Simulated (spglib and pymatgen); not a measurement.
**PmS$_{2}$ in P2₁/c**

Space group P2₁/c (No. 14); a = 8.0687 Å, b = 4.0168 Å, c = 8.0151 Å, α = γ = 90.00°, β = 90.11°

```tsv
atom	site	symmetry	x	y	z
Pm	4e	1	0.2757	0.2107	0.1293
S	4e	1	0.0029	0.6552	0.1076
S	4e	1	0.6325	0.2386	0.1256
```

Question: Describe the stacking of atomic layers parallel to (100) and the surface mesh of an ideal cut.

Answer: Surface mesh 4.017 Å × 8.015 Å, angle 90.0°, area 32.20 Å². The stacking repeats (up to a lateral shift) every 8.069 Å. Layers (atoms within 0.1 Å grouped), per mesh:

```json
[
 {"layer": "1", "height (Å)": "0.00", "atoms": "Pm2", "gap to next (Å)": "0.74"},
 {"layer": "2", "height (Å)": "0.74", "atoms": "S2", "gap to next (Å)": "2.14"},
 {"layer": "3", "height (Å)": "2.88", "atoms": "S2", "gap to next (Å)": "0.74"},
 {"layer": "4", "height (Å)": "3.62", "atoms": "Pm2", "gap to next (Å)": "2.22"},
 {"layer": "5", "height (Å)": "5.84", "atoms": "S4", "gap to next (Å)": "2.22"}
]
```

The structure is the DFT-relaxed one (GGA, GGA+U or r2SCAN) of Materials Project entry mp-1232276. Worked out with spglib and pymatgen to 0.01 Å.
